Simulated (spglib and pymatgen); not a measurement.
Simulated powder pattern, Fe Kα, λ = 1.93735 Å (kinematic, ideal powder, no thermal factors, no anomalous dispersion; the 14 strongest lines at most, above 1 %, up to 2θ = 90°):

```csv
2θ (°),I/Imax (%)
27.68,66
35.53,74
39.58,49
40.76,76
44.50,78
44.53,100
45.57,42
46.71,76
47.91,26
53.16,23
57.04,50
57.24,34
76.07,26
86.64,24
```

Pick the candidate that matches the pattern.
(A) La5Ir3, P4/ncc, origin choice 1 (No. 130), a = b = 11.4345 Å, c = 6.6306 Å, α = β = γ = 90.00°
(B) La3Sm, I4/mmm (No. 139), a = b = 5.2791 Å, c = 10.4831 Å, α = β = γ = 90.00°
(C) Ir3Os, Pm-3m (No. 221), a = b = c = 3.8481 Å, α = β = γ = 90.00°
(D) HfIr, Pmma (No. 51), a = 4.6367 Å, b = 3.0326 Å, c = 4.9295 Å, α = β = γ = 90.00°

A, La5Ir3, P4/ncc, origin choice 1 (No. 130), a = b = 11.4345 Å, c = 6.6306 Å, α = β = γ = 90.00°

Other candidates: HfIr, DFT-relaxed, Materials Project mp-1018055; La3Sm, DFT-relaxed, Materials Project mp-1185147; Ir3Os, DFT-relaxed, Materials Project mp-1184761.

Structure: Materials Project mp-1199235, relaxed with DFT. By spglib and pymatgen, symprec 0.01 Å.
